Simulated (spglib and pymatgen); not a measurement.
Simulated powder pattern, Cu Kα1, λ = 1.54056 Å (kinematic, ideal powder, no thermal factors, no anomalous dispersion; the 14 strongest lines at most, above 1 %, up to 2θ = 90°):

| 2θ (°) | I/Imax (%) |
|---|---|
| 14.19 | 13 |
| 24.09 | 18 |
| 31.58 | 100 |
| 32.75 | 73 |
| 43.13 | 20 |
| 43.50 | 12 |
| 44.03 | 28 |
| 46.99 | 38 |
| 55.50 | 14 |
| 57.73 | 37 |
| 65.67 | 10 |
| 65.95 | 12 |
| 68.64 | 11 |
| 78.16 | 11 |

Which structure gives this pattern?
A. SrLaNiO4, I4mm (No. 107), a = b = 3.8640 Å, c = 12.4732 Å, α = β = γ = 90.00°
B. SrNdNiO4, I4mm (No. 107), a = b = 3.7881 Å, c = 12.3048 Å, α = β = γ = 90.00°
C. Sr2NiTeO6, I4/m (No. 87), a = b = 5.6139 Å, c = 8.1428 Å, α = β = γ = 90.00°

A, SrLaNiO4, I4mm (No. 107), a = b = 3.8640 Å, c = 12.4732 Å, α = β = γ = 90.00°

Other candidates: SrNdNiO4, DFT-relaxed, Materials Project mp-1217981; Sr2NiTeO6, DFT-relaxed, Materials Project mp-1205327.

Coordinates from mp-1218155 of the Materials Project (computed, not measured). Worked out with spglib and pymatgen to 0.01 Å.
